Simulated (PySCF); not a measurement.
PySCF input for Si(Br)(OH)3 (BrH3O3Si), SMILES O[Si](O)(O)Br, PBE/def2-TZVP. Coordinates come from a PBE-D3(BJ)/def2-SVP optimisation. The values are those of a single conformer.

```python
import numpy as np
from pyscf import gto, scf, dft, lo
from pyscf.data import radii
from pyscf.prop.polarizability import rks as pol

mol = gto.M(
    atom='''
    O     0.19220216   -2.01551006   -0.56830681
    Si   -0.52603574   -0.67228264    0.07904907
    O    -0.84660610   -0.93644421    1.68114990
    O    -1.94112219   -0.36506836   -0.72255732
    Br    0.85881102    1.09721883   -0.12915860
    H     0.51578979   -1.91452516   -1.48047292
    H    -0.06396975   -1.00893918    2.25488434
    H    -2.38149667    0.46894337   -0.48283362
    ''',
    basis='def2-TZVP',
    charge=0,
    spin=0,
    max_memory=1600,
    verbose=4,
)
mf = dft.RKS(mol, xc='pbe').density_fit(auxbasis='def2-universal-jkfit')
mf.grids.level = 3
mf.conv_tol = 1e-10
mf.max_cycle = 100
mf.kernel()
mf.analyze()

# [left out here: the lines that compute and print the populations, bond orders and multipoles]
```

Output:

```
PySCF version 2.14.0

[INPUT] verbose = 4
[INPUT] num. atoms = 8
[INPUT] num. electrons = 76
[INPUT] charge = 0
[INPUT] spin (= nelec alpha-beta = 2S) = 0
[INPUT] symmetry False subgroup None
[INPUT] Mole.unit = angstrom
[INPUT] Symbol           X                Y                Z      unit          X                Y                Z       unit  Magmom
[INPUT]  1 O      0.192202160000  -2.015510060000  -0.568306810000 AA    0.363209442950  -3.808762014706  -1.073944225625 Bohr   0.0
[INPUT]  2 Si    -0.526035740000  -0.672282640000   0.079049070000 AA   -0.994063480333  -1.270430067900   0.149381092702 Bohr   0.0
[INPUT]  3 O     -0.846606100000  -0.936444210000   1.681149900000 AA   -1.599853664386  -1.769623087835   3.176912885340 Bohr   0.0
[INPUT]  4 O     -1.941122190000  -0.365068360000  -0.722557320000 AA   -3.668189313416  -0.689879217144  -1.365435444100 Bohr   0.0
[INPUT]  5 Br     0.858811020000   1.097218830000  -0.129158600000 AA    1.622917620558   2.073443087416  -0.244074380632 Bohr   0.0
[INPUT]  6 H      0.515789790000  -1.914525160000  -1.480472920000 AA    0.974701440947  -3.617928210989  -2.797688353635 Bohr   0.0
[INPUT]  7 H     -0.063969750000  -1.008939180000   2.254884340000 AA   -0.120885307757  -1.906618726543   4.261113845171 Bohr   0.0
[INPUT]  8 H     -2.381496670000   0.468943370000  -0.482833620000 AA   -4.500376472864   0.886174537231  -0.912423305532 Bohr   0.0

nuclear repulsion = 446.132850516234
number of shells = 74
number of NR pGTOs = 328
number of NR cGTOs = 196
basis = def2-TZVP
ecp = {}


[settings echo left out]
init E= -3090.05351608475
  HOMO = -0.306526902606587  LUMO = -0.0687472775798739  gap/eV = 6.47031
cycle= 1 E= -3090.34627384231  delta_E= -0.293  |g|= 1.42  |ddm|=  2.5
  HOMO = -0.118302823641319  LUMO = 0.0114742435150919  gap/eV = 3.53141
cycle= 2 E= -3088.86333312382  delta_E= 1.48  |g|= 3.06  |ddm|= 2.67
  HOMO = -0.23121934536386  LUMO = -0.0340884748362973  gap/eV = 5.36420
[...]
MO #136 energy= 2.63733549316307   occ= 0
MO #137 energy= 2.63761019888822   occ= 0
MO #138 energy= 2.70377587037895   occ= 0
MO #139 energy= 2.7644272582323    occ= 0
MO #140 energy= 2.84903975516676   occ= 0
MO #141 energy= 2.84953929381694   occ= 0
MO #142 energy= 3.1139829523757    occ= 0
MO #143 energy= 3.325087026408     occ= 0
MO #144 energy= 3.32554699616748   occ= 0
MO #145 energy= 3.65894162279895   occ= 0
MO #146 energy= 3.7175087035076    occ= 0
MO #147 energy= 3.71802023033947   occ= 0
MO #148 energy= 3.90211523997504   occ= 0
MO #149 energy= 3.90215432740955   occ= 0
MO #150 energy= 3.98776845291356   occ= 0
MO #151 energy= 3.98819450670252   occ= 0
MO #152 energy= 4.07228303605634   occ= 0
MO #153 energy= 4.96867487035959   occ= 0
MO #154 energy= 4.96896144523091   occ= 0
MO #155 energy= 4.97286663743905   occ= 0
MO #156 energy= 4.99824198391569   occ= 0
MO #157 energy= 4.99855754040781   occ= 0
MO #158 energy= 5.04260960478836   occ= 0
MO #159 energy= 5.05311695775456   occ= 0
MO #160 energy= 5.0537545209725    occ= 0
MO #161 energy= 5.067779339815     occ= 0
MO #162 energy= 5.09925733989326   occ= 0
MO #163 energy= 5.11465490429363   occ= 0
MO #164 energy= 5.11499862128078   occ= 0
MO #165 energy= 5.25500689998917   occ= 0
MO #166 energy= 5.25548364240478   occ= 0
MO #167 energy= 5.27529210783612   occ= 0
MO #168 energy= 5.33436263605194   occ= 0
MO #169 energy= 5.3596354509541    occ= 0
MO #170 energy= 5.35979424979251   occ= 0
MO #171 energy= 5.9638154475049    occ= 0
MO #172 energy= 6.00966827271026   occ= 0
MO #173 energy= 6.00997446107406   occ= 0
MO #174 energy= 6.20249644689694   occ= 0
MO #175 energy= 6.20322122821021   occ= 0
MO #176 energy= 6.22620534959163   occ= 0
MO #177 energy= 6.32386912661269   occ= 0
MO #178 energy= 6.35810688489163   occ= 0
MO #179 energy= 6.35867060557632   occ= 0
MO #180 energy= 6.36446232154382   occ= 0
MO #181 energy= 6.44891229549739   occ= 0
MO #182 energy= 6.44950695615332   occ= 0
MO #183 energy= 6.47286469505503   occ= 0
MO #184 energy= 6.47302586075329   occ= 0
MO #185 energy= 6.48052595125162   occ= 0
MO #186 energy= 6.58772575307793   occ= 0
MO #187 energy= 6.80135566495009   occ= 0
MO #188 energy= 6.86443305703594   occ= 0
MO #189 energy= 6.86484824814605   occ= 0
MO #190 energy= 6.93856760638077   occ= 0
MO #191 energy= 6.93909325460387   occ= 0
MO #192 energy= 7.32212407035064   occ= 0
MO #193 energy= 11.3967981271022   occ= 0
MO #194 energy= 43.0648369769559   occ= 0
MO #195 energy= 43.0650544492997   occ= 0
MO #196 energy= 43.0788041383361   occ= 0
 ** Mulliken pop on meta-lowdin orthogonal AOs  **
 ** Mulliken pop  **
pop of  0 O 1s            1.99993
pop of  0 O 2s            1.64969
pop of  0 O 3s            0.00352
pop of  0 O 4s            0.00116
pop of  0 O 5s            0.00013
pop of  0 O 2px           1.79051
pop of  0 O 2py           1.74319
pop of  0 O 2pz           1.49696
pop of  0 O 3px           0.00494
pop of  0 O 3py           0.00354
pop of  0 O 3pz           0.00436
pop of  0 O 4px           0.00048
pop of  0 O 4py           0.00121
pop of  0 O 4pz           0.00045
pop of  0 O 3dxy          0.00338
pop of  0 O 3dyz          0.00288
pop of  0 O 3dz^2         0.00290
pop of  0 O 3dxz          0.00118
pop of  0 O 3dx2-y2       0.00287
pop of  0 O 4dxy          0.00049
pop of  0 O 4dyz          0.00038
pop of  0 O 4dz^2         0.00021
pop of  0 O 4dxz          0.00013
pop of  0 O 4dx2-y2       0.00044
pop of  0 O 4f-3          0.00008
pop of  0 O 4f-2          0.00015
pop of  0 O 4f-1          0.00004
pop of  0 O 4f+0          0.00030
pop of  0 O 4f+1          0.00035
pop of  0 O 4f+2          0.00012
pop of  0 O 4f+3          0.00014
pop of  1 Si 1s           1.99998
pop of  1 Si 2s           1.99959
pop of  1 Si 3s           0.79819
pop of  1 Si 4s           0.00761
pop of  1 Si 5s           0.00062
pop of  1 Si 2px          1.99981
pop of  1 Si 2py          1.99981
pop of  1 Si 2pz          1.99981
pop of  1 Si 3px          0.56167
pop of  1 Si 3py          0.57809
pop of  1 Si 3pz          0.53632
pop of  1 Si 4px          0.01222
pop of  1 Si 4py          0.01369
pop of  1 Si 4pz          0.00997
pop of  1 Si 5px          0.00196
pop of  1 Si 5py          0.00150
pop of  1 Si 5pz          0.00266
pop of  1 Si 6px          0.00020
pop of  1 Si 6py          0.00015
pop of  1 Si 6pz          0.00028
pop of  1 Si 3dxy         0.01599
pop of  1 Si 3dyz         0.01934
pop of  1 Si 3dz^2        0.01557
pop of  1 Si 3dxz         0.01463
pop of  1 Si 3dx2-y2      0.01644
pop of  1 Si 4dxy         0.00449
pop of  1 Si 4dyz         0.00310
pop of  1 Si 4dz^2        0.00442
pop of  1 Si 4dxz         0.00343
pop of  1 Si 4dx2-y2      0.00305
pop of  1 Si 4f-3         0.00133
pop of  1 Si 4f-2         0.00076
pop of  1 Si 4f-1         0.00148
pop of  1 Si 4f+0         0.00105
pop of  1 Si 4f+1         0.00140
pop of  1 Si 4f+2         0.00045
pop of  1 Si 4f+3         0.00118
pop of  2 O 1s            1.99993
pop of  2 O 2s            1.64967
pop of  2 O 3s            0.00351
pop of  2 O 4s            0.00116
pop of  2 O 5s            0.00013
pop of  2 O 2px           1.63524
pop of  2 O 2py           1.85965
pop of  2 O 2pz           1.53585
pop of  2 O 3px           0.00331
pop of  2 O 3py           0.00519
pop of  2 O 3pz           0.00435
pop of  2 O 4px           0.00050
pop of  2 O 4py           0.00026
pop of  2 O 4pz           0.00138
pop of  2 O 3dxy          0.00181
pop of  2 O 3dyz          0.00113
pop of  2 O 3dz^2         0.00310
pop of  2 O 3dxz          0.00366
pop of  2 O 3dx2-y2       0.00351
pop of  2 O 4dxy          0.00017
pop of  2 O 4dyz          0.00026
pop of  2 O 4dz^2         0.00053
pop of  2 O 4dxz          0.00035
pop of  2 O 4dx2-y2       0.00034
pop of  2 O 4f-3          0.00004
pop of  2 O 4f-2          0.00005
pop of  2 O 4f-1          0.00018
pop of  2 O 4f+0          0.00034
pop of  2 O 4f+1          0.00022
pop of  2 O 4f+2          0.00023
pop of  2 O 4f+3          0.00012
pop of  3 O 1s            1.99993
pop of  3 O 2s            1.64972
pop of  3 O 3s            0.00352
pop of  3 O 4s            0.00116
pop of  3 O 5s            0.00013
pop of  3 O 2px           1.62943
pop of  3 O 2py           1.58850
pop of  3 O 2pz           1.81277
pop of  3 O 3px           0.00459
pop of  3 O 3py           0.00400
pop of  3 O 3pz           0.00426
pop of  3 O 4px           0.00111
pop of  3 O 4py           0.00037
pop of  3 O 4pz           0.00065
pop of  3 O 3dxy          0.00208
pop of  3 O 3dyz          0.00263
pop of  3 O 3dz^2         0.00243
pop of  3 O 3dxz          0.00340
pop of  3 O 3dx2-y2       0.00266
pop of  3 O 4dxy          0.00026
pop of  3 O 4dyz          0.00027
pop of  3 O 4dz^2         0.00030
pop of  3 O 4dxz          0.00051
pop of  3 O 4dx2-y2       0.00030
pop of  3 O 4f-3          0.00013
pop of  3 O 4f-2          0.00016
pop of  3 O 4f-1          0.00009
pop of  3 O 4f+0          0.00017
pop of  3 O 4f+1          0.00013
pop of  3 O 4f+2          0.00010
pop of  3 O 4f+3          0.00039
pop of  4 Br 1s           1.99997
pop of  4 Br 2s           1.99923
pop of  4 Br 3s           1.99864
pop of  4 Br 4s           1.91899
pop of  4 Br 5s           0.00196
pop of  4 Br 6s           0.00188
pop of  4 Br 2px          1.99998
pop of  4 Br 2py          1.99998
pop of  4 Br 2pz          1.99998
pop of  4 Br 3px          1.99971
pop of  4 Br 3py          1.99968
pop of  4 Br 3pz          1.99974
pop of  4 Br 4px          1.76613
pop of  4 Br 4py          1.66430
pop of  4 Br 4pz          1.92347
pop of  4 Br 5px          0.00153
pop of  4 Br 5py          0.00176
pop of  4 Br 5pz          0.00118
pop of  4 Br 6px          0.00054
pop of  4 Br 6py          0.00074
pop of  4 Br 6pz          0.00023
pop of  4 Br 3dxy         1.99986
pop of  4 Br 3dyz         1.99987
pop of  4 Br 3dz^2        1.99988
pop of  4 Br 3dxz         1.99988
pop of  4 Br 3dx2-y2      1.99987
pop of  4 Br 4dxy         0.00712
pop of  4 Br 4dyz         0.00243
pop of  4 Br 4dz^2        0.00275
pop of  4 Br 4dxz         0.00161
pop of  4 Br 4dx2-y2      0.00383
pop of  4 Br 5dxy         0.00040
pop of  4 Br 5dyz         0.00041
pop of  4 Br 5dz^2        0.00027
pop of  4 Br 5dxz         0.00036
pop of  4 Br 5dx2-y2      0.00064
pop of  4 Br 6dxy         0.00007
pop of  4 Br 6dyz         0.00002
pop of  4 Br 6dz^2        0.00004
pop of  4 Br 6dxz         0.00002
pop of  4 Br 6dx2-y2      0.00002
pop of  4 Br 4f-3         0.00048
pop of  4 Br 4f-2         0.00029
pop of  4 Br 4f-1         0.00032
pop of  4 Br 4f+0         0.00018
pop of  4 Br 4f+1         0.00022
pop of  4 Br 4f+2         0.00006
pop of  4 Br 4f+3         0.00077
pop of  5 H 1s            0.62268
pop of  5 H 2s            0.00706
pop of  5 H 3s            0.00600
pop of  5 H 2px           0.00140
pop of  5 H 2py           0.00138
pop of  5 H 2pz           0.00081
pop of  6 H 1s            0.62266
pop of  6 H 2s            0.00706
pop of  6 H 3s            0.00600
pop of  6 H 2px           0.00110
pop of  6 H 2py           0.00153
pop of  6 H 2pz           0.00097
pop of  7 H 1s            0.62270
pop of  7 H 2s            0.00706
pop of  7 H 3s            0.00600
pop of  7 H 2px           0.00114
pop of  7 H 2py           0.00098
pop of  7 H 2pz           0.00148
 [note: PySCF takes these on meta-Lowdin orbitals]
 ** Mulliken atomic charges  **
charge of    0O =     -0.71611
charge of    1Si =      1.36777
charge of    2O =     -0.71615
charge of    3O =     -0.71617
charge of    4Br =     -0.30130
charge of    5H =      0.36066
charge of    6H =      0.36067
charge of    7H =      0.36064
Dipole moment(X, Y, Z, Debye):  0.44206,  0.58233, -0.06511
Mulliken charges [-0.4508  0.6291 -0.4509 -0.4509 -0.243   0.3222  0.3222  0.3222] spin [0. 0. 0. 0. 0. 0. 0. 0.]
lowdin charges [-0.082  -0.4688 -0.0821 -0.0821  0.1434  0.1905  0.1905  0.1905] spin [0. 0. 0. 0. 0. 0. 0. 0.]
meta_lowdin charges [-0.7161  1.3678 -0.7162 -0.7162 -0.3013  0.3607  0.3607  0.3606] spin [0. 0. 0. 0. 0. 0. 0. 0.]
IAO charges [-0.7657  1.4614 -0.7658 -0.7658 -0.2992  0.3783  0.3784  0.3783] spin [0. 0. 0. 0. 0. 0. 0. 0.]
bond order O1-Si2: Mayer 1.276, Wiberg (Lowdin) 1.696
bond order Si2-O3: Mayer 1.276, Wiberg (Lowdin) 1.696
bond order Si2-O4: Mayer 1.276, Wiberg (Lowdin) 1.696
bond order Si2-Br5: Mayer 1.071, Wiberg (Lowdin) 1.656
bond order O1-H6: Mayer 0.869, Wiberg (Lowdin) 1.002
bond order Si2-H6: Mayer 0.034, Wiberg (Lowdin) 0.110
bond order Si2-H7: Mayer 0.034, Wiberg (Lowdin) 0.110
bond order O3-H7: Mayer 0.869, Wiberg (Lowdin) 1.002
bond order Si2-H8: Mayer 0.034, Wiberg (Lowdin) 0.110
bond order O4-H8: Mayer 0.869, Wiberg (Lowdin) 1.002
dipole / D [ 0.4421  0.5823 -0.0651] traceless quadrupole (Buckingham) / D A [[-0.6868 -7.8153  0.921 ]
 [-7.8153 -4.6289  1.2416]
 [ 0.921   1.2416  5.3157]]
ESP charges [-0.4864  0.4751 -0.4908 -0.4808 -0.1921  0.3908  0.3943  0.3899]
Isotropic polarizability 54.5796922624
Polarizability anisotropy 7.07270311523
```

The calculation finished and met its thresholds.
